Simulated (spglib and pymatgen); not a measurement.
**SmAlGe in I4₁md**

```cif
data_Al4Ge4Sm4
_chemical_formula_sum 'Sm4 Al4 Ge4'
_space_group_name_H-M_alt 'I41md'
_space_group_IT_number 109
_space_group_name_Hall 'I 4bw -2'
_cell_length_a 4.21463
_cell_length_b 4.21463
_cell_length_c 14.59943
_cell_angle_alpha 90.000
_cell_angle_beta 90.000
_cell_angle_gamma 90.000
loop_
_atom_site_label
_atom_site_type_symbol
_atom_site_symmetry_multiplicity
_atom_site_Wyckoff_symbol
_atom_site_fract_x
_atom_site_fract_y
_atom_site_fract_z
_atom_site_occupancy
Sm1 Sm 4 a 0.00000 0.00000 0.66506 1
Al1 Al 4 a 0.00000 0.00000 0.08080 1
Ge1 Ge 4 a 0.00000 0.00000 0.24654 1
```

### Question
What layers does a cut along (110) meet, and what is the surface unit cell?

### Answer
Surface mesh 5.960 Å × 7.885 Å, angle 112.2°, area 43.51 Å². The stacking repeats (up to a lateral shift) every 2.980 Å. Layers (atoms within 0.1 Å grouped), per mesh:

```
layer  height (Å)     atoms  gap to next (Å)
-----  ----------  --------  ---------------
1            0.00  Al Ge Sm             1.49
2            1.49  Al Ge Sm             1.49
```

Structure: Materials Project mp-3077, relaxed with DFT. By spglib and pymatgen, symprec 0.01 Å.
